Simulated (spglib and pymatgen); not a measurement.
# Be5Pt: a form to analyse

Data:

```xyz
6
Lattice="0.0000 2.9813 2.9813 2.9813 0.0000 2.9813 2.9813 2.9813 0.0000" Properties=species:S:1:pos:R:3 pbc="T T T"
Be     4.4719     4.4719     4.4719
Be     2.2404     2.2404     2.2404
Be     2.2404     3.7222     3.7222
Be     3.7222     2.2404     3.7222
Be     3.7222     3.7222     2.2404
Pt     0.0000     0.0000     0.0000
```

**Question.** Determine the space group and list the independent atoms.

**Answer.** Cubic, point group -43m, Pearson symbol cF24; the primitive cell holds 6 atoms. Sites, in one of the equivalent choices of origin:

Space group F-43m (No. 216); a = 5.9626 Å, b = 5.9626 Å, c = 5.9626 Å, α = 90.00°, β = 90.00°, γ = 90.00°

```csv
atom,site,symmetry,x,y,z
Be,4c,-43m,0.2500,0.2500,0.2500
Be,16e,.3m,0.6243,0.6243,0.6243
Pt,4a,-43m,0.0000,0.0000,0.0000
```

The structure is the DFT-relaxed one (GGA, GGA+U or r2SCAN) of Materials Project entry mp-1072399. (spglib and pymatgen; tolerance 0.01 Å.)
